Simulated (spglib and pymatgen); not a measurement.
Simulated powder pattern, Fe Kα, λ = 1.93735 Å (kinematic, ideal powder, no thermal factors, no anomalous dispersion; the 14 strongest lines at most, above 1 %, up to 2θ = 90°):

```
2θ (°)  I/Imax (%)
------  ----------
29.62          100
49.34           75
58.61           46
72.35           12
80.07           19
```

Task: To which candidate does the pattern belong?
(A) AgI, F-43m (No. 216), a = b = c = 6.5642 Å, α = β = γ = 90.00°
(B) AgI, P6₃mc (No. 186), a = b = 4.6586 Å, c = 7.5527 Å, α = β = 90.00°, γ = 120.00°
(C) AgI, P6₃mc (No. 186), a = b = 4.5063 Å, c = 15.2624 Å, α = β = 90.00°, γ = 120.00°
(D) AgI, P4/nmm, origin choice 1 (No. 129), a = b = 4.4714 Å, c = 6.6454 Å, α = β = γ = 90.00°

Result: A, AgI, F-43m (No. 216), a = b = c = 6.5642 Å, α = β = γ = 90.00°

Other candidates: AgI, DFT-relaxed, Materials Project mp-22894; AgI, DFT-relaxed, Materials Project mp-567809; AgI, DFT-relaxed, Materials Project mp-580941.

The structure is the DFT-relaxed one (GGA, GGA+U or r2SCAN) of Materials Project entry mp-22925. By spglib and pymatgen, symprec 0.01 Å.
